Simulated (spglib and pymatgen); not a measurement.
Eu3(AlP2)2 structure problem

The cell below is in an arbitrary setting: basis, origin, orientation and order of atoms are not standard.

```yaml
crystal:
  lattice:
    - [-0.66660, 0.22533, -12.92748]
    - [-0.62361, -4.89502, -6.53606]
    - [-7.11582, -9.64115, 0.17752]
  atoms:
    - { symbol: Al, position: [0.95685, 0.73952, 0.16821] }
    - { symbol: Al, position: [0.12901, 0.57704, 0.99771] }
    - { symbol: Al, position: [0.20859, 0.23604, 0.66821] }
    - { symbol: Al, position: [0.87727, 0.08052, 0.49771] }
    - { symbol: Eu, position: [0.39097, 0.46220, 0.83296] }
    - { symbol: Eu, position: [0.82929, 0.34460, 0.11899] }
    - { symbol: Eu, position: [0.69489, 0.85436, 0.33296] }
    - { symbol: Eu, position: [0.25657, 0.97196, 0.04693] }
    - { symbol: Eu, position: [0.58767, 0.82784, 0.61899] }
    - { symbol: Eu, position: [0.49819, 0.48872, 0.54693] }
    - { symbol: P, position: [0.21395, 0.13374, 0.51287] }
    - { symbol: P, position: [0.95842, 0.55978, 0.05769] }
    - { symbol: P, position: [0.53663, 0.85338, 0.15305] }
    - { symbol: P, position: [0.54923, 0.46318, 0.01287] }
    - { symbol: P, position: [0.27648, 0.45870, 0.60823] }
    - { symbol: P, position: [0.12744, 0.75678, 0.10823] }
    - { symbol: P, position: [0.87191, 0.18282, 0.65305] }
    - { symbol: P, position: [0.80938, 0.85786, 0.55769] }
```

Q: Determine the space group and list the independent atoms.

A: Monoclinic, point group 2/m, Pearson symbol mS36; the primitive cell holds 18 atoms. Sites, in one of the equivalent choices of origin:

Space group C2/c (No. 15); a = 12.947 Å, b = 10.033 Å, c = 6.554 Å, α = γ = 90.00°, β = 90.19°

```csv
atom,site,symmetry,x,y,z
Eu,8f,1,0.1205,0.1292,0.0360
Eu,4e,2,0.0000,0.5980,0.2500
Al,8f,1,0.2045,0.3759,0.4147
P,8f,1,0.1162,0.1755,0.5253
P,8f,1,0.1587,0.4176,0.0701
```

The structure is the DFT-relaxed one (GGA, GGA+U or r2SCAN) of Materials Project entry mp-1205409. Analysis: spglib and pymatgen, 0.01 Å.
